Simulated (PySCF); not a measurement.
C3H5NO, SMILES N#CCCO. Atoms are numbered in the order given.

```xyz
10

N      2.5302     0.2501     0.4030
C      1.4773    -0.1329     0.1130
C      0.1342    -0.5704    -0.2373
C     -0.9433     0.4645     0.1146
O     -2.2216    -0.0115    -0.1753
H      0.1099    -0.7893    -1.3184
H     -0.0895    -1.5138     0.2855
H     -0.9087     0.6649     1.1962
H     -0.7165     1.4204    -0.3943
H     -2.3431    -0.0088    -1.1303
```

Coordinates come from a PBE0-D3(BJ)/def2-SVP optimisation. One conformer was computed; it need not be the lowest.

Two levels are set side by side: PBE/pcSseg-1 (PySCF) and PBE0/pcSseg-1 (PySCF). GIAO shifts against H2O (¹⁷O), NH3 (¹⁵N), TMS (¹H), TMS (¹³C) at the same level; non-relativistic, no solvent, atoms listed together averaged. Differences are taken from unrounded values.

```csv
quantity,PBE0,PBE,PBE minus PBE0
δ(¹⁵N) of N1 (ppm),309.8,306.2,-3.6
δ(¹³C) of C2 (ppm),122.6,117.9,-4.7
δ(¹³C) of C3 (ppm),24.9,26.3,1.4
δ(¹³C) of C4 (ppm),64.0,67.5,3.6
δ(¹⁷O) of O5 (ppm),40.0,52.4,12.4
"δ(¹H) of H8, H9 (ppm)",4.05,4.18,0.13
δ(¹H) of H10 (ppm),0.36,0.20,-0.16
```

Rough cost on one machine, each run with all the roots and properties that it gave: PBE0 against PBE within a factor of 2.
